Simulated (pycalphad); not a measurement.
Source of the numbers: pycalphad with the COST 507 light-alloy database (1999); pressure 1 atm. The data set is of 1999 and partly superseded. Diffusion is slow at the low end, where real alloys seldom reach equilibrium.

**Question.** How does the equilibrium phase assembly of Al-29Cu-0.5032Mg (wt.%) change on cooling from 827 °C to 77 °C?

**Answer.** 
```json
[
 {"T (°C)": "564.9", "phases above": "liquid", "phases below": "fcc + liquid"},
 {"T (°C)": "544.6", "phases above": "fcc + liquid", "phases below": "ALCU_THETA + fcc + liquid"},
 {"T (°C)": "530.5", "phases above": "ALCU_THETA + fcc + liquid", "phases below": "ALCU_THETA + fcc"},
 {"T (°C)": "371.9", "phases above": "ALCU_THETA + fcc", "phases below": "ALCU_THETA + fcc + SPHASE"}
]
```
Changes were sought between steps of 25 K, so a narrower field can be missed.

Database names, with the compositions (at.%) that they take in these runs: ALCU_THETA: Al 67 Cu 32; SPHASE: Al 50 Cu 25 Mg 25.
